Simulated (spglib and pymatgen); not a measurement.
Simulated powder pattern, Co Kα, λ = 1.79026 Å (kinematic, ideal powder, no thermal factors, no anomalous dispersion; the 14 strongest lines at most, above 1 %, up to 2θ = 90°):

```tsv
2θ (°)	I/Imax (%)
24.72	1.9
27.37	3.7
30.10	6.8
37.21	100
47.01	2.4
48.37	49
50.69	14
55.06	1.3
58.03	1.2
58.56	1.1
62.56	22
72.68	29
82.82	21
86.36	9.7
```

To which candidate does the pattern belong?
A. PrNiSnH2, P6₃/mmc (No. 194), a = b = 4.4113 Å, c = 8.5663 Å, α = β = 90.00°, γ = 120.00°
B. NdNiSnH, Pnma (No. 62), a = 7.2442 Å, b = 4.3850 Å, c = 8.4694 Å, α = β = γ = 90.00°
C. LaNiSnH, Pnma (No. 62), a = 7.3065 Å, b = 4.4540 Å, c = 8.6792 Å, α = β = γ = 90.00°
D. CeNiSnH2, P6₃/mmc (No. 194), a = b = 4.3696 Å, c = 8.3640 Å, α = β = 90.00°, γ = 120.00°

D, CeNiSnH2, P6₃/mmc (No. 194), a = b = 4.3696 Å, c = 8.3640 Å, α = β = 90.00°, γ = 120.00°

Other candidates: LaNiSnH, DFT-relaxed, Materials Project mp-510577; NdNiSnH, DFT-relaxed, Materials Project mp-510580; PrNiSnH2, DFT-relaxed, Materials Project mp-510581.

The structure is the DFT-relaxed one (GGA, GGA+U or r2SCAN) of Materials Project entry mp-542856. Analysis: spglib and pymatgen, 0.01 Å.
